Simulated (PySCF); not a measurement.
**Computed properties of C₃H₇BO₂, SMILES CB(C)C(=O)O**

C₃H₇BO₂, SMILES CB(C(=O)O)C. Geometry optimised at B3LYP-D3(BJ)/def2-SVP. The values are those of a single conformer. All values are computed for the isolated molecule unless a solvent is named; none is compared with measurement here.

**Structure.** All 33 harmonic modes at B3LYP-D3(BJ)/def2-SVP (PySCF) are real, so it is a minimum. With heavy atoms numbered as in [CH3:1][B:2]([CH3:3])[C:4](=[O:5])[OH:6], the shortest bond between them is C4–O5 at 1.213 Å and the longest B2–C4 at 1.592 Å.

**Vibrations.** The strongest infrared lines (harmonic, unscaled, degenerate partners summed) lie at 1812 cm⁻¹ (216 km/mol, C 61 %, O 36 %), 1100 cm⁻¹ (205 km/mol, O 27 %, B 26 %, C 24 %, H 23 %), 1320 cm⁻¹ (129 km/mol, H 59 %, C 29 %, B 12 %). The softest mode is at 34 cm⁻¹ and the zero-point energy is 63.0 kcal/mol.

**Electronic structure.** r2SCAN/def2-TZVP (PySCF) places the frontier levels at -6.41 and -1.53 eV, a gap of 4.88 eV, and gives a dipole moment of 1.69 D and a mean polarisability of 58.1 bohr³. PBE/def2-TZVP (PySCF) at the same geometry gives -6.14 and -1.92 eV, so its gap is 0.66 eV narrower. An orbital gap is neither the optical nor the fundamental gap.

**Excitations.** TDA-M06-2X/def2-SVPD (PySCF) has S1 at 5.36 eV (231 nm, f = 0.005, weak); the most intense of the 10 singlets computed lies at 8.24 eV (f = 0.12). T1 (TDA) is at 4.84 eV, 0.52 eV under S1. TDA-PBE/def2-SVPD (PySCF) puts S1 at 4.62 eV. No vertical singlet excitation falls in the visible range (under 3.1 eV).

**NMR.** GIAO shifts at PBE0/pcSseg-1 (PySCF) (non-relativistic, atoms alike by connectivity averaged): ¹³C from 16.8 to 194.6 ppm against TMS; ¹H from 1.5 to 6.3 ppm against TMS; ¹¹B at 65.0 ppm against BF3.
